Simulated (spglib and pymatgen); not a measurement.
# PrMgSn structure problem

```cif
data_Mg4Pr4Sn4
_chemical_formula_sum 'Pr4 Mg4 Sn4'
_space_group_name_H-M_alt 'Pnma'
_space_group_IT_number 62
_space_group_name_Hall '-P 2ac 2n'
_cell_length_a 7.73206
_cell_length_b 4.62021
_cell_length_c 9.07196
_cell_angle_alpha 90.000
_cell_angle_beta 90.000
_cell_angle_gamma 90.000
loop_
_atom_site_label
_atom_site_type_symbol
_atom_site_symmetry_multiplicity
_atom_site_Wyckoff_symbol
_atom_site_fract_x
_atom_site_fract_y
_atom_site_fract_z
_atom_site_occupancy
Pr1 Pr 4 c 0.01916 0.25000 0.31836 1
Mg1 Mg 4 c 0.15488 0.25000 0.93238 1
Sn1 Sn 4 c 0.22852 0.75000 0.11347 1
```

### Question
Compute the powder pattern for Cu Kα radiation (λ = 1.54184 Å).

### Answer
Simulated powder pattern, Cu Kα, λ = 1.54184 Å (kinematic, ideal powder, no thermal factors, no anomalous dispersion; the 30 strongest lines at most, above 1 %, up to 2θ = 90°):

```tsv
2θ (°)	d (Å)	I/Imax (%)	hkl
15.06	5.885	7.4	(101)
19.57	4.536	6.4	(002)
22.73	3.912	22	(102)
24.50	3.634	28	(111)
29.93	2.986	50	(112)
30.38	2.942	17	(202)
31.75	2.818	100	(211)
31.77	2.816	20	(103)
35.48	2.530	24	(013)
36.23	2.479	11	(301)
37.40	2.405	11	(113)
38.99	2.310	28	(020)
39.74	2.268	6.2	(004)
40.24	2.241	14	(302)
45.60	1.989	6.8	(122)
46.10	1.969	12	(114)
46.28	1.962	8.8	(303)
47.01	1.933	8.7	(400)
50.21	1.817	8.3	(222)
51.14	1.786	11	(123)
51.75	1.766	5.8	(105)
54.28	1.690	6.6	(321)
57.28	1.608	9.9	(322)
57.70	1.598	12	(314)
62.07	1.495	7.2	(323)
62.67	1.482	7.3	(420)
66.12	1.413	12	(231)
66.15	1.413	5.9	(315)
67.08	1.395	7.3	(512)
76.31	1.248	5.9	(017)
```

The structure is the DFT-relaxed one (GGA, GGA+U or r2SCAN) of Materials Project entry mp-1102281. By spglib and pymatgen, symprec 0.01 Å.
